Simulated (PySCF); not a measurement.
Gas-phase reaction: 3 BCl2NH2 → borazine + 6 Cl

Energies from PySCF (xtb for GFN2), thermal terms from the rigid-rotor harmonic-oscillator model, ideal gas at 1 bar. † marks an energy on the PBE0/def2-TZVP geometry and frequencies; other levels use their own. CCSD(T) freezes the core. Open shells (unrestricted): Cl (multiplicity 2); the rest are closed-shell singlets. GFN2 has no spin-polarisation term. Spin-orbit splitting is ignored; it lowers the true energy and changes the entropy of Cl. B3LYP is the form with VWN-RPA correlation. BCl2NH2: computed as isolated molecules; such fragments, hydroxides, amides, oligomers or adducts are transient or little studied in the gas. CCSD(T) isn't extrapolated to the basis-set limit.

```csv
level,"ΔH°(298 K), kJ"
B3LYP/def2-TZVP†,[?]
CCSD(T)/def2-SVP†,1340
GFN2-xTB,[?]
HF/def2-TZVP†,980
M06-2X/def2-TZVP†,1468
PBE/def2-SVP,1543
PBE/def2-TZVP†,[?]
PBE0/def2-SVP†,1488
ωB97X-V/def2-TZVP†,[?]
```

Q: Some entries are withheld; supply them.

A: 
- B3LYP/def2-TZVP†, ΔH°(298 K), kJ: 1389
- GFN2-xTB, ΔH°(298 K), kJ: 1270
- PBE/def2-TZVP†, ΔH°(298 K), kJ: 1530
- ωB97X-V/def2-TZVP†, ΔH°(298 K), kJ: 1474
